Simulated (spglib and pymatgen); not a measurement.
EuV$_{2}$BiO$_{8}$: a form to analyse

A powder of EuV₂BiO₈ is tetragonal.

Simulated powder pattern, Co Kα, λ = 1.79026 Å (kinematic, ideal powder, no thermal factors, no anomalous dispersion; the 18 strongest lines at most, above 1 %, up to 2θ = 90°):

```csv
2θ (°),I/Imax (%)
21.17,50
28.14,100
35.48,20
37.89,73
40.21,23
45.88,16
51.02,11
54.69,15
56.44,59
58.18,15
59.28,7.2
62.63,5.5
65.85,14
71.55,17
74.04,12
77.09,7.8
80.98,11
85.41,15
```

Task: What lattice and cell parameters give these lines?

Result: Centring I, a = 7.365 Å, b = 7.365 Å, c = 6.500 Å, α = 90.00°, β = 90.00°, γ = 90.00°. Lines: 21.17° (101), 28.14° (200), 35.48° (211), 37.89° (112), 40.21° (220), 45.88° (301), 51.02° (103), 54.69° (321), 56.44° (312), 58.18° (400), 59.28° (213), 62.63° (411), 65.85° (420), 71.55° (332), 74.04° (204), 77.09° (431)+(501), 80.98° (224), 85.41° (512). The structure behind the pattern has space group I-4m2 (No. 119); the lines alone need not fix it.

Coordinates from mp-1225151 of the Materials Project (computed, not measured). Analysis: spglib and pymatgen, 0.01 Å.
